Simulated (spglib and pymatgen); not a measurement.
Space group C2/m (No. 12); a = 7.640 Å, b = 4.203 Å, c = 10.857 Å, α = 90.00°, β = 93.58°, γ = 90.00°

| atom | site | symmetry | x | y | z |
|---|---|---|---|---|---|
| La | 4i | m | 0.1440 | 0.0000 | 0.1390 |
| C | 4i | m | 0.4266 | 0.0000 | 0.0295 |
| I | 4i | m | 0.1756 | 0.0000 | 0.6591 |

Do the factor-group analysis of the Γ-point phonons.

Point group 2/m, 6 atoms in the primitive cell, 18 modes. Γ = 6Ag + 3Bg + 3Au + 6Bu. Acoustic: Au + 2Bu. IR active: 2Au + 4Bu. Raman active: 6Ag + 3Bg. Silent: none. (Labels as in phonopy's character tables, standard setting.)

The structure is the DFT-relaxed one (GGA, GGA+U or r2SCAN) of Materials Project entry mp-1206182. Worked out with spglib and pymatgen to 0.01 Å.
